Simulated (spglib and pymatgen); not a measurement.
```xyz
28
Lattice="7.4078 0.0000 0.0000 0.2753 7.5329 0.0000 3.0379 0.0088 12.6793" Properties=species:S:1:pos:R:3 pbc="T T T"
Rb     1.8912     3.7847     5.5700
Nb     5.5612     0.5146     7.6773
Nb     5.1601     7.0219     5.0261
Nb     6.4553     0.5164    11.3442
Nb     4.2650     7.0329     1.3250
Ag     3.1963     3.7745    12.6641
P      4.6232     2.8890     9.8531
P      6.0806     4.6641     2.8148
S      7.1262     6.5262     9.3041
S      3.6064     1.0216     3.3892
S      5.3166     1.2777     0.1331
S      5.4078     6.2641    12.5360
S      6.1321     3.0910    11.2288
S      4.5728     4.4500     1.4518
S      6.6283     1.2558     5.4939
S      4.0934     6.2649     7.2069
S      7.4356     6.9165     6.0924
S      3.2793     0.6065     6.6199
S      8.8938     6.9470    12.0542
S      1.8266     0.5933     0.6200
S      3.0303     4.0531    10.2373
S      7.6748     3.4909     2.4217
S      7.7227     0.8312     9.0911
S      2.9928     6.7234     3.5819
S      4.2479     0.8242     9.9279
S      6.4702     6.7198     2.7577
S      5.2642     3.1023     7.9043
S      5.4758     4.4297     4.7788
```

Problem. Reduce this cell to its standard setting and name the space group.

Solution. Triclinic, point group 1, Pearson symbol aP28; the primitive cell holds 28 atoms. Sites, in one of the equivalent choices of origin:

Space group P1 (No. 1); a = 7.408 Å, b = 7.538 Å, c = 13.038 Å, α = 89.47°, β = 76.53°, γ = 87.91°

```json
[
 {"atom": "Rb", "site": "1a", "symmetry": "1", "x": "0.0565", "y": "0.5019", "z": "0.4393"},
 {"atom": "Nb", "site": "1a", "symmetry": "1", "x": "0.4999", "y": "0.0676", "z": "0.6055"},
 {"atom": "Nb", "site": "1a", "symmetry": "1", "x": "0.4994", "y": "0.9317", "z": "0.3964"},
 {"atom": "Nb", "site": "1a", "symmetry": "1", "x": "0.5020", "y": "0.0675", "z": "0.8947"},
 {"atom": "Nb", "site": "1a", "symmetry": "1", "x": "0.4982", "y": "0.9335", "z": "0.1045"},
 {"atom": "Ag", "site": "1a", "symmetry": "1", "x": "0.0033", "y": "0.4999", "z": "0.9988"},
 {"atom": "P", "site": "1a", "symmetry": "1", "x": "0.2912", "y": "0.3826", "z": "0.7771"},
 {"atom": "P", "site": "1a", "symmetry": "1", "x": "0.7068", "y": "0.6189", "z": "0.2220"},
 {"atom": "S", "site": "1a", "symmetry": "1", "x": "0.6289", "y": "0.8655", "z": "0.7338"},
 {"atom": "S", "site": "1a", "symmetry": "1", "x": "0.3722", "y": "0.1353", "z": "0.2673"},
 {"atom": "S", "site": "1a", "symmetry": "1", "x": "0.7071", "y": "0.1696", "z": "0.0105"},
 {"atom": "S", "site": "1a", "symmetry": "1", "x": "0.2937", "y": "0.8304", "z": "0.9887"},
 {"atom": "S", "site": "1a", "symmetry": "1", "x": "0.4494", "y": "0.4093", "z": "0.8856"},
 {"atom": "S", "site": "1a", "symmetry": "1", "x": "0.5484", "y": "0.5906", "z": "0.1145"},
 {"atom": "S", "site": "1a", "symmetry": "1", "x": "0.7109", "y": "0.1662", "z": "0.4333"},
 {"atom": "S", "site": "1a", "symmetry": "1", "x": "0.2886", "y": "0.8310", "z": "0.5684"},
 {"atom": "S", "site": "1a", "symmetry": "1", "x": "0.7726", "y": "0.9176", "z": "0.4805"},
 {"atom": "S", "site": "1a", "symmetry": "1", "x": "0.2256", "y": "0.0799", "z": "0.5221"},
 {"atom": "S", "site": "1a", "symmetry": "1", "x": "0.7765", "y": "0.9211", "z": "0.9507"},
 {"atom": "S", "site": "1a", "symmetry": "1", "x": "0.2236", "y": "0.0787", "z": "0.0489"},
 {"atom": "S", "site": "1a", "symmetry": "1", "x": "0.0580", "y": "0.5371", "z": "0.8074"},
 {"atom": "S", "site": "1a", "symmetry": "1", "x": "0.9405", "y": "0.4632", "z": "0.1910"},
 {"atom": "S", "site": "1a", "symmetry": "1", "x": "0.7444", "y": "0.1095", "z": "0.7170"},
 {"atom": "S", "site": "1a", "symmetry": "1", "x": "0.2550", "y": "0.8922", "z": "0.2825"},
 {"atom": "S", "site": "1a", "symmetry": "1", "x": "0.2483", "y": "0.1085", "z": "0.7830"},
 {"atom": "S", "site": "1a", "symmetry": "1", "x": "0.7511", "y": "0.8918", "z": "0.2175"},
 {"atom": "S", "site": "1a", "symmetry": "1", "x": "0.4397", "y": "0.4111", "z": "0.6234"},
 {"atom": "S", "site": "1a", "symmetry": "1", "x": "0.5628", "y": "0.5876", "z": "0.3769"}
]
```

Coordinates from mp-1219639 of the Materials Project (computed, not measured). Worked out with spglib and pymatgen to 0.01 Å.
